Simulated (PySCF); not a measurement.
Gas-phase reaction: 2 BCl3 + 3 F2 = 2 BClF + 4 ClF

Method: PySCF energies plus ideal-gas RRHO corrections (1 bar). 'Table' is the NASA 1993 thermochemical table (part measured, part estimated). After a fit of one offset per element over all species, the range-separated, M06-2X, PBE0/def2-QZVP and CCSD(T)/def2-TZVPP enthalpies, where run, lie to one side of the table for BClF (+50 kJ/mol): a fault of the table's entry, another state or a shared error of the levels is possible; this was not checked at source. † marks an energy on the PBE0/def2-TZVP geometry and frequencies. MP2 and CCSD(T) freeze the core. Open shells (unrestricted): BClF (multiplicity 2); the rest are closed-shell singlets. B3LYP is the form with VWN-RPA correlation. For this reaction the table lies outside the span of B3LYP, CCSD(T), M06-2X, MP2, PBE0, r2SCAN, ωB97M-V, ωB97X-V in their largest bases here; which side is off was not settled. MP2 isn't extrapolated to the basis-set limit. CCSD(T) isn't extrapolated to the basis-set limit. The table's entry may be an old estimate for BClF, ClF (not checked at source).

```json
[
 {"level": "table", "ΔH°(298 K), kJ": "-22.9"},
 {"level": "B3LYP/def2-TZVP†", "ΔH°(298 K), kJ": "13.6"},
 {"level": "CCSD(T)/def2-TZVPP†", "ΔH°(298 K), kJ": "[?]"},
 {"level": "MP2/def2-SVP†", "ΔH°(298 K), kJ": "[?]"},
 {"level": "PBE/def2-TZVP†", "ΔH°(298 K), kJ": "70.4"},
 {"level": "PBE0/def2-QZVP†", "ΔH°(298 K), kJ": "34.4"},
 {"level": "ωB97M-V/def2-TZVP†", "ΔH°(298 K), kJ": "[?]"}
]
```

Question: Fill in the missing entries.

Answer: 
- CCSD(T)/def2-TZVPP†, ΔH°(298 K), kJ: 82.4
- MP2/def2-SVP†, ΔH°(298 K), kJ: 166.7
- ωB97M-V/def2-TZVP†, ΔH°(298 K), kJ: 71.1
